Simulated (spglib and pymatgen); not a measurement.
```cif
data_Al3Ni3Y3
_chemical_formula_sum 'Y3 Al3 Ni3'
_space_group_name_H-M_alt 'P-62m'
_space_group_IT_number 189
_space_group_name_Hall 'P -6 -2'
_cell_length_a 6.93797
_cell_length_b 6.93797
_cell_length_c 3.88789
_cell_angle_alpha 90.000
_cell_angle_beta 90.000
_cell_angle_gamma 120.000
loop_
_atom_site_label
_atom_site_type_symbol
_atom_site_symmetry_multiplicity
_atom_site_Wyckoff_symbol
_atom_site_fract_x
_atom_site_fract_y
_atom_site_fract_z
_atom_site_occupancy
Y1 Y 3 f 0.00000 0.58304 0.00000 1
Al1 Al 3 g 0.76746 0.76746 0.50000 1
Ni1 Ni 2 d 0.33333 0.66667 0.50000 1
Ni2 Ni 1 a 0.00000 0.00000 0.00000 1
```

Task: Describe the stacking of atomic layers parallel to (100) and the surface mesh of an ideal cut.

Result: Surface mesh 3.888 Å × 6.938 Å, angle 90.0°, area 26.97 Å². The stacking repeats (up to a lateral shift) every 6.008 Å. Layers (atoms within 0.1 Å grouped), per mesh:

```tsv
layer	height (Å)	atoms	gap to next (Å)
1	0.00	Ni Al Y	1.40
2	1.40	Al	0.61
3	2.00	Ni	0.50
4	2.51	Y	1.00
5	3.50	Y	0.50
6	4.01	Ni	0.61
7	4.61	Al	1.40
```

The structure is the DFT-relaxed one (GGA, GGA+U or r2SCAN) of Materials Project entry mp-13095. (spglib and pymatgen; tolerance 0.01 Å.)
